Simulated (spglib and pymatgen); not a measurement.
# K$_{3}$Ni$_{2}$F$_{7}$ in I4/mmm

Space group I4/mmm (No. 139); a = b = 4.003 Å, c = 21.014 Å, α = β = γ = 90.00°

| atom | site | symmetry | x | y | z |
|---|---|---|---|---|---|
| K | 4e | 4mm | 0.0000 | 0.0000 | 0.3154 |
| K | 2b | 4/mmm | 0.0000 | 0.0000 | 0.5000 |
| Ni | 4e | 4mm | 0.0000 | 0.0000 | 0.0955 |
| F | 2a | 4/mmm | 0.0000 | 0.0000 | 0.0000 |
| F | 8g | 2mm. | 0.0000 | 0.5000 | 0.0945 |
| F | 4e | 4mm | 0.0000 | 0.0000 | 0.1905 |

**Question.** How many optical modes are there at Γ, of which symmetry, and which show in IR and Raman spectra?

**Answer.** Point group 4/mmm, 12 atoms in the primitive cell, 36 modes. Γ = 4A1g + B1g + 5Eg + 6A2u + B2u + 7Eu. Acoustic: A2u + Eu. IR active: 5A2u + 6Eu. Raman active: 4A1g + B1g + 5Eg. Silent: B2u. (Labels as in phonopy's character tables, standard setting.)

Structure: Materials Project mp-560449, relaxed with DFT. Worked out with spglib and pymatgen to 0.01 Å.
